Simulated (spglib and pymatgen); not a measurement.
Simulated powder pattern, Cu Kα, λ = 1.54184 Å (kinematic, ideal powder, no thermal factors, no anomalous dispersion; the 14 strongest lines at most, above 1 %, up to 2θ = 90°):

```tsv
2θ (°)	I/Imax (%)
23.02	100
30.30	41
34.48	20
35.12	29
35.62	92
47.05	24
47.44	46
49.67	30
50.04	55
56.21	27
56.56	27
71.81	13
84.49	13
85.36	12
```

### Question
Which structure gives this pattern?
A) Te2Ru, Pnnm (No. 58), a = 5.3309 Å, b = 6.4375 Å, c = 4.0414 Å, α = β = γ = 90.00°
B) Si3Ru5, Pbam (No. 55), a = 5.2466 Å, b = 9.7820 Å, c = 4.0225 Å, α = β = γ = 90.00°
C) P2Ru, Pnnm (No. 58), a = 5.1101 Å, b = 5.9002 Å, c = 2.8975 Å, α = β = γ = 90.00°
D) P3Ru, P-1 (No. 2), a = 5.8910 Å, b = 5.9472 Å, c = 8.1100 Å, α = 68.66°, β = 70.27°, γ = 72.79°

### Answer
C, P2Ru, Pnnm (No. 58), a = 5.1101 Å, b = 5.9002 Å, c = 2.8975 Å, α = β = γ = 90.00°

Other candidates: Te2Ru, DFT-relaxed, Materials Project mp-267; P3Ru, DFT-relaxed, Materials Project mp-28400; Si3Ru5, DFT-relaxed, Materials Project mp-1105935.

Structure: Materials Project mp-1413, relaxed with DFT. Worked out with spglib and pymatgen to 0.01 Å.
